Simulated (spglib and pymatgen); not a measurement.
## Sc11Ir4: a form to analyse

A powder of Sc₁₁Ir₄ is cubic.

Simulated powder pattern, Fe Kα, λ = 1.93735 Å (kinematic, ideal powder, no thermal factors, no anomalous dispersion; the 18 strongest lines at most, above 1 %, up to 2θ = 90°):

```tsv
2θ (°)	I/Imax (%)
29.07	87
33.69	34
41.58	1.6
44.23	10
48.39	100
50.76	1.2
51.53	1.8
57.45	57
60.26	10
67.63	2.1
70.84	14
75.87	1.7
77.72	1.4
78.34	23
80.78	17
87.44	1.1
```

Q: Assign Miller indices and find the cell.

A: With 1/d² = (h² + k² + l²)/a², the values of sin²θ stand in the ratios 12 : 16 : 24 : 27 : 32 : 35 : 36 : 44 : 48 : 59 : 64 : 72 : 75 : 76 : 80 : 91. Centring F, a = 13.3705 Å, b = 13.3705 Å, c = 13.3705 Å, α = 90.00°, β = 90.00°, γ = 90.00°. Lines: 29.07° (222), 33.69° (400), 41.58° (422), 44.23° (511)+(333), 48.39° (440), 50.76° (531), 51.53° (600)+(442), 57.45° (622), 60.26° (444), 67.63° (731)+(553), 70.84° (800), 75.87° (660)+(822), 77.72° (555)+(751), 78.34° (662), 80.78° (840), 87.44° (931). The structure behind the pattern has space group Fm-3m (No. 225); the lines alone need not fix it.

Structure: Materials Project mp-12304, relaxed with DFT. Worked out with spglib and pymatgen to 0.01 Å.
